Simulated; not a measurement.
A set of related cells and their volume per atom.

Cell A: LiF (wurtzite, P6₃mc), 4 atoms in the cell; this is a cell whose start was taken from, or built on, an entry of a structure database, and that this text hasn't matched to a measured one, k-point mesh 12×12×8 on the run's own vectors.
```xyz
4
Lattice="3.1242 0.0000 0.0000 -1.5621 2.7057 0.0000 0.0000 0.0000 4.9002" Properties=species:S:1:pos:R:3 pbc="T T T"
Li     0.0000     1.8038     1.8671
Li     1.5621     0.9019     4.3173
F      0.0000     1.8038     4.8706
F      1.5621     0.9019     2.4205
```

Cell B: LiF (P6₃/mmc), 4 atoms in the cell; this is a structure built by hand that this text hasn't matched to a measured one, k-point mesh 12×12×8 on the run's own vectors.
```yaml
crystal:
  lattice:
    - [3.32842, 0.00000, 0.00000]
    - [-1.66421, 2.88250, 0.00000]
    - [0.00000, 0.00000, 4.09512]
  atoms:
    - { symbol: Li, position: [0.33333, 0.66667, 0.25000] }
    - { symbol: F, position: [0.33333, 0.66667, 0.75000] }
    - { symbol: Li, position: [0.66667, 0.33333, 0.75000] }
    - { symbol: F, position: [0.66667, 0.33333, 0.25000] }
```

Cell C: LiF (rock salt, Fm-3m), 2 atoms in the cell, k-point mesh 14×14×14 on the run's own vectors.
```xyz
2
Lattice="0.0000 2.0340 2.0340 2.0340 0.0000 2.0340 2.0340 2.0340 0.0000" Properties=species:S:1:pos:R:3 pbc="T T T"
Li     0.0000     0.0000     0.0000
F      2.0340     2.0340     2.0340
```

Computed with an electronic-structure code (plane waves, PAW), its PAW set soft_1. Each column's cells are at rest at that level. Cells are local rest points, mostly with their start's symmetry. The meshes named are those of the closing points.

Values (Å³):

| cell | PBE | r2SCAN (own geometry) |
|---|---|---|
| A | 10.36 | 9.83 |
| B | 9.82 | 9.31 |
| C | 8.42 | 7.93 |

With PBE the value is lowest for C and highest for A. With r2SCAN (own geometry) the value is lowest for C and highest for A.

The program is a first-principles code.
